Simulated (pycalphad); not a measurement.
An equivalent pycalphad script:

```python
from pycalphad import Database, equilibrium, calculate, variables as v
import numpy as np
db = Database('COST507.tdb')
comps = ['AL', 'LI', 'MG', 'VA']
phases = ['AL12MG17', 'AL2LI3', 'AL4LI9', 'ALLI', 'ALLIMG_TAU', 'ALMG_BETA', 'ALMG_EPS', 'ALMG_GAMMA', 'BCC_A2', 'FCC_A1', 'HCP_A3', 'LIQUID']
eq = equilibrium(db, comps, phases, {v.X('LI'): 0.0049, v.X('MG'): 0.0025, v.T: np.arange(1100, 349, -40), v.P: 101325, v.N: 1}, output=['HM', 'SM'])
```

Source of the numbers: pycalphad with the COST 507 light-alloy database (1999); pressure 1 atm. The database dates from 1999; later assessments differ in places, in temperatures and in the compounds included. Phase fractions are per mole of atoms. Diffusion is slow at the low end, where real alloys seldom reach equilibrium.

Results at three of the temperatures:

```
T = 1020.00 K, P = 101325 Pa, N = 1 mol of atoms
G = -44652 J/mol, H = 31444 J/mol, S = 74.60 J/(mol K)  (SER reference)
chemical potentials (J/mol): Al -44216, Li -103723, Mg -101946
phase             fraction      x(Al)      x(Li)      x(Mg)
LIQUID              1.0000     0.9926     0.0049     0.0025
```

```
T = 700.00 K, P = 101325 Pa, N = 1 mol of atoms
G = -25232 J/mol, H = 10728 J/mol, S = 51.37 J/(mol K)  (SER reference)
chemical potentials (J/mol): Al -24915, Li -73576, Mg -56237
phase             fraction      x(Al)      x(Li)      x(Mg)
FCC_A1              1.0000     0.9926     0.0049     0.0025
```

```
T = 580.00 K, P = 101325 Pa, N = 1 mol of atoms
G = -19382 J/mol, H = 7298 J/mol, S = 46.00 J/(mol K)  (SER reference)
chemical potentials (J/mol): Al -19104, Li -63416, Mg -43424
phase             fraction      x(Al)      x(Li)      x(Mg)
FCC_A1              1.0000     0.9926     0.0049     0.0025
```

Changes of the phase set, refined by bisection:

```
T (K)     phases above     phases below
-----  ---------------  ---------------
932.6           LIQUID  FCC_A1 + LIQUID
930.2  FCC_A1 + LIQUID           FCC_A1
```

FCC_A1 is fcc.
